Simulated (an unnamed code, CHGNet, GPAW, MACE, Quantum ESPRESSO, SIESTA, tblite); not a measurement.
**GPAW runs on RbB5H5 (P2_1/c) (88 atoms)**

Wanted: GPAW inputs and outputs for RbB5H5 (P2_1/c) (88 atoms), checked against a plane-wave reference.

Main program and level: GPAW 26.7.0; the method is named at each step.

### 1. The structure

The cell holds 88 atoms: 8 Rb, 40 B and 40 H. Its edges and angles: a = 7.042 Å, b = 11.369 Å, c = 14.504 Å, α = 90.0°, β = 114.8°, γ = 90.0°. It derives from RbB5H5 (P2_1/c), repeated 1×1×1. RbB5H5, space group P2_1/c, structure from the Crystallography Open Database, 1 x 1 x 1 conventional cells; every coordinate displaced by a Gaussian of 0.02 Å; bonds to H set to neutron lengths (C-H 1.089, N-H 1.015, O-H 0.983, B-H 1.19 Å) where the listed ones are shorter. Then every atom was moved at random, 0.03 Å r.m.s. a Cartesian component (hydrogen 0.6 of that).

The yardstick, on the same geometry:

| Item | Value |
| --- | --- |
| method | Kohn-Sham DFT, PBE, PAW, plane waves (unnamed code); cutoff 420 eV, Γ point, fermi-dirac smearing of 0.05 eV; PAW set soft_2 |
| r.m.s. force component | 2.037 eV/Å |
| longest force | 13.65 eV/Å |
| pressure | 2.287 GPa |
| gap (highest filled to lowest empty level) | 3.174 eV |
| SCF cycles | 9 |
| time | 14 s on 4 threads of Arm Neoverse N1, shared host |
| CPU time | 52 s |

### 2. PBE, LCAO dzp, h 0.2 Å

Method: Kohn-Sham DFT, PBE, PAW, atomic orbitals (dzp).

Contents of run.py:

```python
import numpy as np
from ase.io import read
from gpaw import GPAW, FermiDirac

atoms = read("structure.xyz")
atoms.calc = GPAW(
    mode="lcao",
    basis="dzp",
    h=0.2,
    xc="PBE",
    kpts={"size": (1, 1, 1), "gamma": True},
    occupations=FermiDirac(0.05),
    maxiter=200,
    symmetry={"point_group": False},
    txt="gpaw.txt",
)
energy = atoms.get_potential_energy(force_consistent=True)
forces = atoms.get_forces()
print(f"energy {energy:.6f} eV")
print("forces (eV/A)")
for i, (a, f) in enumerate(zip(atoms, forces)):
    print(f"{i:4d} {a.symbol:2s} {f[0]:10.5f} {f[1]:10.5f} {f[2]:10.5f}")
print(f"Fermi level {atoms.calc.get_fermi_level():.4f} eV")
for k in range(len(atoms.calc.get_ibz_k_points())):
    for s in range(atoms.calc.get_number_of_spins()):
        e = atoms.calc.get_eigenvalues(kpt=k, spin=s)
        n = np.searchsorted(e, atoms.calc.get_fermi_level())
        print(f"k {k} spin {s} levels about the Fermi level:", np.round(e[max(n - 6, 0):n], 4).tolist(), "|", np.round(e[n:n + 6], 4).tolist())
```

Contents of structure.xyz:

```xyz
88
Lattice="7.04230 0.00000 0.00000 0.00000 11.36880 0.00000 -6.08516 0.00000 13.16563" Properties=species:S:1:pos:R:3 pbc="T T T"
Rb -1.28826 0.39302 4.34439
Rb 5.29944 6.13233 2.22170
Rb 2.23583 11.02603 8.79332
Rb -4.27387 5.31707 10.90878
Rb 1.91693 9.79831 0.74702
Rb 2.07625 4.13131 5.81552
Rb -0.98342 1.57958 12.43639
Rb -1.10359 7.24374 7.32233
B -1.31455 0.94645 8.08896
B -0.75466 6.63813 11.67159
B 2.30105 10.45395 5.14631
B 1.73870 4.78513 1.47179
B -0.69211 2.36346 9.47570
B -1.40866 7.97919 10.26142
B 1.68995 9.01250 3.65491
B 2.33697 3.30366 2.97464
B -2.39133 1.77080 9.05940
B 0.34884 7.41018 10.78384
B 3.40826 9.57207 4.14494
B 0.57854 3.92212 2.46645
B -0.56579 2.12506 6.81743
B -1.49936 7.74772 12.89244
B 1.47969 9.24511 6.38309
B 2.52154 3.58299 0.23303
B -0.25816 3.49147 8.16230
B -1.86422 9.18031 11.58273
B 1.24075 7.78717 5.02124
B 2.80889 2.18542 1.55183
B -2.39953 1.89404 6.97541
B 0.25176 7.63222 12.73722
B 3.35672 9.42985 6.11254
B 0.71053 3.74454 0.47317
B 0.35121 1.81787 8.32213
B -2.38786 7.40325 11.51242
B 0.59730 9.58617 4.88656
B 3.40875 3.88506 1.68546
B -1.45423 3.61619 9.07375
B -0.65849 9.25670 10.66561
B 2.37691 7.73090 4.15270
B 1.61220 2.05025 2.53228
B -3.24331 3.04968 7.90188
B 1.12388 8.68849 11.82958
B 4.10114 8.29024 5.16962
B -0.17780 2.55207 1.25850
B -1.77128 3.68281 7.07034
B -0.31909 9.36050 12.59477
B 2.71792 7.62108 6.08055
B 1.31879 2.04900 0.52860
H -0.51682 2.03899 10.65468
H -1.54694 7.70998 9.08771
H 1.51382 9.31650 2.49252
H 2.55068 3.66576 4.06212
H 4.05771 1.23954 6.16481
H -0.09629 6.94736 0.42880
H -3.13050 10.14086 6.96014
H 0.98522 4.43054 12.73630
[... 28 atom lines left out ...]
H 2.76150 3.52456 7.80669
H -4.81210 9.19861 11.91924
H -1.79333 7.84220 5.34801
H 5.80989 2.12119 1.27377
```

The run is started by

```sh
OMP_NUM_THREADS=1 python run.py > output.txt
```

Log:

```text
energy -397.459896 eV
forces (eV/A)
   0 Rb   -0.78176    1.76832   -0.82745
   1 Rb    0.70554    1.55326    0.92325
   2 Rb    1.14430   -2.54107    0.89116
   3 Rb   -1.26964   -2.66599   -1.09602
   4 Rb    1.21841    1.32582   -1.73487
   5 Rb   -1.30857    1.21472    1.64710
   6 Rb   -1.32493   -1.16819    1.18397
   7 Rb    1.15469   -1.11969   -1.55608
   8 B     2.86297    0.25560   -0.13340
   9 B    -3.53192   -2.41058    0.02335
  10 B    -2.76633   -1.86098   -0.46914
  11 B     1.97289   -2.57882    0.73037
  12 B     1.71875   -4.77405    1.59506
  13 B    -1.46499   -3.97902   -0.14121
  14 B    -2.42794    4.52430    0.47119
  15 B     2.08438    4.70171   -1.75311
  16 B    -1.55523    2.82562   -2.50334
  17 B     1.49232    3.32319    0.97030
  18 B    -0.33520   -2.35007    2.56892
  19 B     1.26311   -3.19501   -3.55491
  20 B    -1.06045    1.24576    1.94960
  21 B     0.33711    2.27705   -0.33897
  22 B     1.51732   -1.43540   -3.37623
  23 B    -1.23203   -1.33969    1.85265
[...]
80 H    -0.04158    0.36352   -0.35711
  81 H    -0.09416    0.15785   -0.01866
  82 H     0.08838   -1.83151    1.57648
  83 H     0.22663   -0.66996   -0.56221
  84 H    -1.20292    0.17052    1.14209
  85 H    -0.66399   -0.76350   -1.25361
  86 H    -1.06390    0.68535   -1.54882
  87 H    -1.19505   -0.27156    0.90450
Fermi level 2.7068 eV
k 0 spin 0 levels about the Fermi level: [0.8083, 1.0202, 1.2214, 1.2302, 1.3526, 1.3819] | [4.6257, 4.7019, 4.7592, 4.81, 4.8512, 4.9287]
```

gpaw.txt:

```text
Input parameters:
  mode=LCAO(),
  basis={'default': 'dzp'},
  h=0.2,
  kpts=MonkhorstPack(size=(1, 1, 1), gamma=True),
  maxiter=200,
  occupations=Occupations(name='fermi-dirac', width=0.05, fixmagmom=False),
  symmetry=Symmetry(point_group=False),
  xc=XC(name='PBE')
Unit cell  # Å
| periodic |         x |         y |         z |   lengths |     angles |
|----------|-----------|-----------|-----------|-----------|------------|
|      yes |  7.042300 |  0.000000 |  0.000000 |  7.042300 |  90.000000 |
|      yes |  0.000000 | 11.368800 |  0.000000 | 11.368800 | 114.806401 |
|      yes | -6.085160 |  0.000000 | 13.165630 | 14.503896 |  90.000000 |
Number of symmetries: 1
Symmetry operations  # r_c * U_cc + t_c -> r_c
|   | kind |            matrix            |
|---|------|------------------------------|
| 0 |  E   |  1, 0, 0,  0, 1, 0,  0, 0, 1 |
BZ-sampling:
  Number of BZ points: 1
  Number of IBZ points: 1
  Monkhorst-Pack size: [1, 1, 1]
  Monkhorst-Pack shift: [0, 0, 0]
[... lines left out ...]
eigensolver:
density mixing:
  MSR1-Mixer
occupation numbers:
  Fermi-Dirac:
    width: 0.0500  # eV
FastPoissonSolver using
    Stencil: 8*3+1=25 point O(h^6) finite-difference Laplacian
xc functional:
  name: PBE with 2 nearest neighbor stencil
interpolation: tri-quintic # 5. degree polynomial
convergence criteria:
- Maximum [total energy] change in last 3 cyles: 0.0005 eV / valence electron
- Maximum integral of absolute [dens]ity change: 0.0001 electrons / valence electron
- Maximum integral of absolute [eigenst]ate change: 4e-08 eV^2 / valence electron
maximum number of iterations: 200
SCF iterations
|iter     |      energy | eigst |  dens |
|---------|-------------|-------|-------|
|iter:   1| -423.758215 |      c|       |
|iter:   2| -419.219210 |      c| -0.79 |
|iter:   3| -397.950211 |      c| -0.82 |
|iter:   4| -397.745282 |      c| -1.58 |
|iter:   5| -397.457161 |      c| -1.93 |
|iter:   6| -397.460439 |      c| -2.34 |
|iter:   7| -397.459930c|      c| -2.77 |
|iter:   8| -397.459927c|      c| -3.20 |
|iter:   9| -397.459897c|      c| -3.61 |
|iter:  10| -397.459896c|      c| -4.23c|
Converged in 10 steps
Energy contributions relative to reference atoms: (reference = -676106.008565)
Energy contributions:
  Kinetic:         427.078554
  Coulomb:        -388.044202
  Zero:              1.200054
  External:          0.000000
  Xc:             -437.694302
  Entropy:          -0.000000
  Spinorbit:         0.000000
  ----------------------------
  Free energy:    -397.459896
  Extrapolated:   -397.459896
dipole moment: (-1.836588, 2.411705, -0.536694)  # |e|*Ang
Fermi level: 2.707
Eigenvalues  # (at kpt = [0.000, 0.000, 0.000])
| band index |      eig [eV] | occ [0-2] |
|------------|---------------|-----------|
|          0 |       -25.257 |     2.000 |
|        ... |               |           |
|        108 |         0.697 |     2.000 |
|        109 |         0.794 |     2.000 |
[...]
|        123 |         5.130 |     0.000 |
|        ... |               |           |
|        143 |         7.598 |     0.000 |
Gap: 3.244 eV
Transition (v -> c):
  (s=0, k=0, n=115, [0.00, 0.00, 0.00]) -> (s=0, k=0, n=116, [0.00, 0.00, 0.00])
No difference between direct/indirect transitions
```

Hardware: 1 thread of Arm Neoverse N1, shared host.

Banners, paths, timers and routine set-up lines are dropped from the logs unmarked, and long logs keep their key lines alone; longer cuts are marked.

Numbers from this run, and their distance from the reference:

| Item | Value |
| --- | --- |
| r.m.s. force component | 2.192 eV/Å |
| r.m.s. difference of force components | 234.3 meV/Å |
| longest difference of force vectors | 1052 meV/Å |
| force difference over r.m.s. force | 11.5 % |
| slope of forces against the reference's | 1.072 |
| correlation of force components | 0.9966 |
| gap (highest filled to lowest empty level) | 3.244 eV |
| gap difference | 0.0695 eV |

Length of the force difference by element (eV/Å):

```csv
element,atoms,mean,most
B,40,0.36,1.1
H,40,0.39,0.65
Rb,8,0.22,0.31
```

Levels nearest the highest filled one (eV from it): -0.57, -0.36, -0.16, -0.15, -0.03, 0.00, 3.24, 3.32, 3.38, 3.43, 3.47, 3.55.

A closer look about B39, which bears the longest force: 9 atoms, nearest first, numbered in the order of the input, with positions taken from that point.

```csv
atom,x,y,z,distance (Å),Fx,Fy,Fz (eV/Å)
B39,0.00,0.00,0.00,0.00,13.29,-5.23,-3.45
H67,0.63,-0.88,-0.79,1.34,-1.50,1.04,1.08
B27,-1.14,0.06,0.87,1.43,-5.91,3.70,4.23
B15,-0.69,1.28,-0.50,1.54,-2.43,4.52,0.47
B47,0.34,-0.11,1.93,1.96,-0.17,3.97,-3.45
B43,1.72,0.56,1.02,2.08,-0.41,-1.70,-0.34
B19,1.03,1.84,-0.01,2.11,-0.34,-2.35,2.57
H75,-1.96,-0.75,0.78,2.23,-1.45,-1.21,-0.05
H51,-0.86,1.59,-1.66,2.45,-0.91,-1.20,2.94
```

Atoms are counted from 1 here, from 0 in the log.

Forces lie 12 % from the reference's.

### 3. PBE, LCAO szp(dzp), h 0.2 Å

Method: Kohn-Sham DFT, PBE, PAW, atomic orbitals (szp(dzp)).

Changes to run.py since step 2:

```diff
@@ -7,3 +7,3 @@
     mode="lcao",
-    basis="dzp",
+    basis="szp(dzp)",
     h=0.2,
```

structure.xyz is that of step 2.

Log:

```text
energy -378.025521 eV
forces (eV/A)
   0 Rb   -0.76492    1.76495   -0.62566
   1 Rb    0.70148    1.56073    0.72871
   2 Rb    1.15124   -2.57832    0.69599
   3 Rb   -1.28431   -2.70373   -0.91220
   4 Rb    1.17468    1.18056   -1.66843
   5 Rb   -1.27915    1.07299    1.57385
   6 Rb   -1.29427   -1.01948    1.11819
   7 Rb    1.12734   -0.97649   -1.47918
   8 B     2.81479    0.37841   -0.16298
   9 B    -3.48215   -2.45259    0.06355
  10 B    -2.63397   -2.06294   -0.44251
  11 B     1.82910   -2.81652    0.77466
  12 B     1.88208   -4.91553    1.80568
  13 B    -1.63498   -4.14173   -0.30736
  14 B    -2.62553    4.67841    0.31631
  15 B     2.23873    4.82470   -1.64298
  16 B    -1.57450    2.91992   -2.42182
  17 B     1.50744    3.39453    0.85440
  18 B    -0.37765   -2.39406    2.47672
  19 B     1.34357   -3.31973   -3.55207
  20 B    -1.02439    1.16549    1.91727
  21 B     0.31039    2.21072   -0.24727
  22 B     1.52232   -1.34983   -3.38722
  23 B    -1.18236   -1.23612    1.78754
[...]
80 H    -0.03110    0.76782   -0.68416
  81 H    -0.06133    0.50563    0.30204
  82 H     0.09042   -2.31429    1.98597
  83 H     0.17636   -1.05941   -0.89689
  84 H    -1.70433    0.36442    1.09126
  85 H    -0.25275   -0.61319   -1.21833
  86 H    -0.67852    0.56591   -1.50293
  87 H    -1.71269   -0.45416    0.89237
Fermi level 2.0395 eV
k 0 spin 0 levels about the Fermi level: [0.2601, 0.4731, 0.639, 0.6674, 0.7781, 0.8176] | [4.1551, 4.1989, 4.2883, 4.3393, 4.357, 4.476]
```

gpaw.txt:

```text
Input parameters:
  mode=LCAO(),
  basis={'default': 'szp(dzp)'},
  h=0.2,
  kpts=MonkhorstPack(size=(1, 1, 1), gamma=True),
  maxiter=200,
  occupations=Occupations(name='fermi-dirac', width=0.05, fixmagmom=False),
  symmetry=Symmetry(point_group=False),
  xc=XC(name='PBE')
Unit cell  # Å
| periodic |         x |         y |         z |   lengths |     angles |
[... lines left out ...]
  Fermi-Dirac:
[... lines left out ...]
convergence criteria:
- Maximum [total energy] change in last 3 cyles: 0.0005 eV / valence electron
[... lines left out ...]
Converged in 10 steps
[... lines left out ...]
  Free energy:    -378.025521
  Extrapolated:   -378.025521
dipole moment: (-1.745908, 2.422528, -0.555280)  # |e|*Ang
Fermi level: 2.040
Eigenvalues  # (at kpt = [0.000, 0.000, 0.000])
| band index |      eig [eV] | occ [0-2] |
|------------|---------------|-----------|
|          0 |       -25.223 |     2.000 |
|        ... |               |           |
|        108 |         0.156 |     2.000 |
|        109 |         0.247 |     2.000 |
[...]
|        123 |         4.728 |     0.000 |
|        ... |               |           |
|        143 |         7.732 |     0.000 |
Gap: 3.337 eV
Transition (v -> c):
  (s=0, k=0, n=115, [0.00, 0.00, 0.00]) -> (s=0, k=0, n=116, [0.00, 0.00, 0.00])
No difference between direct/indirect transitions
```

Against the reference:

| Item | Value |
| --- | --- |
| r.m.s. force component | 2.255 eV/Å |
| r.m.s. difference of force components | 433 meV/Å |
| longest difference of force vectors | 1585 meV/Å |
| force difference over r.m.s. force | 21.26 % |
| slope of forces against the reference's | 1.09 |
| correlation of force components | 0.9848 |
| gap (highest filled to lowest empty level) | 3.337 eV |
| gap difference | 0.1632 eV |

This is a coarse setting, run to see what it loses.

Against the first run (12 %), the force difference from the reference is 21 %, with 608 basis functions against 872: the smaller basis costs accuracy.

### 4. PBE, LCAO sz(dzp), h 0.2 Å

Method: Kohn-Sham DFT, PBE, PAW, atomic orbitals (sz(dzp)).

Changes to run.py since step 3:

```diff
@@ -7,3 +7,3 @@
     mode="lcao",
-    basis="szp(dzp)",
+    basis="sz(dzp)",
     h=0.2,
```

structure.xyz is that of step 3.

Log:

```text
energy -359.293751 eV
forces (eV/A)
   0 Rb   -0.88392    1.84458   -0.71247
   1 Rb    0.80913    1.61562    0.81425
   2 Rb    1.32509   -2.79626    0.80450
   3 Rb   -1.42268   -2.93668   -1.03185
   4 Rb    1.34519    1.31894   -1.88894
   5 Rb   -1.42276    1.24983    1.78951
   6 Rb   -1.44497   -1.14890    1.23230
   7 Rb    1.27168   -1.10957   -1.65212
   8 B     2.65419    0.01988   -0.15491
   9 B    -3.26733   -3.27006   -0.08966
  10 B    -2.44935   -1.95606   -0.49711
  11 B     1.57723   -2.78391    0.94904
[...]
83 H     0.13523   -1.42478   -1.14824
  84 H    -2.08331    0.57483    1.02134
  85 H    -0.05592   -0.49670   -1.21373
  86 H    -0.56814    0.48217   -1.47806
  87 H    -2.13070   -0.66086    0.92190
Fermi level 1.5566 eV
k 0 spin 0 levels about the Fermi level: [-0.1752, 0.0395, 0.1786, 0.2077, 0.3192, 0.37] | [3.854, 3.8986, 3.9763, 4.0454, 4.0952, 4.2417]
```

gpaw.txt:

```text
Input parameters:
  mode=LCAO(),
  basis={'default': 'sz(dzp)'},
  h=0.2,
  kpts=MonkhorstPack(size=(1, 1, 1), gamma=True),
  maxiter=200,
  occupations=Occupations(name='fermi-dirac', width=0.05, fixmagmom=False),
  symmetry=Symmetry(point_group=False),
  xc=XC(name='PBE')
[... lines left out ...]
  Fermi-Dirac:
[... lines left out ...]
convergence criteria:
- Maximum [total energy] change in last 3 cyles: 0.0005 eV / valence electron
[... lines left out ...]
Converged in 9 steps
[... lines left out ...]
  Free energy:    -359.293751
[... lines left out ...]
Fermi level: 1.557
[... lines left out ...]
|          0 |       -25.230 |     2.000 |
|        ... |               |           |
|        108 |        -0.290 |     2.000 |
|        109 |        -0.190 |     2.000 |
[...]
|        123 |         4.508 |     0.000 |
|        ... |               |           |
|        143 |         8.113 |     0.000 |
Gap: 3.484 eV
Transition (v -> c):
  (s=0, k=0, n=115, [0.00, 0.00, 0.00]) -> (s=0, k=0, n=116, [0.00, 0.00, 0.00])
No difference between direct/indirect transitions
```

Numbers from this run, and their distance from the reference:

```
r.m.s. force component                           : 2.412 eV/Å
r.m.s. difference of force components            : 709.9 meV/Å
longest difference of force vectors              : 2721 meV/Å
force difference over r.m.s. force               : 34.85 %
slope of forces against the reference's          : 1.141
correlation of force components                  : 0.9631
gap (highest filled to lowest empty level) : 3.484 eV
gap difference                                   : 0.3097 eV
```

This is a coarse setting, run to see what it loses.

Against the first run (12 %), the force difference from the reference is 35 %, with 264 basis functions against 872: the smaller basis costs accuracy.

(Continued in part 2 of 2.)

[Also dropped from logs without a mark: logging warnings of Python, and SIESTA's first energy breakdown and zero terms.]

[Logs are printed without paths, hosts, clocks, repeated set-up lines and the standing remarks that a program may print on its own settings, such as how far it seeks lower states.]

[Hosts, paths, dates, database ids (printed as entryN), source tags and the programs' standing remarks are cut or masked in the printed files.]

[This study's Quantum ESPRESSO runs used version 7.5.]
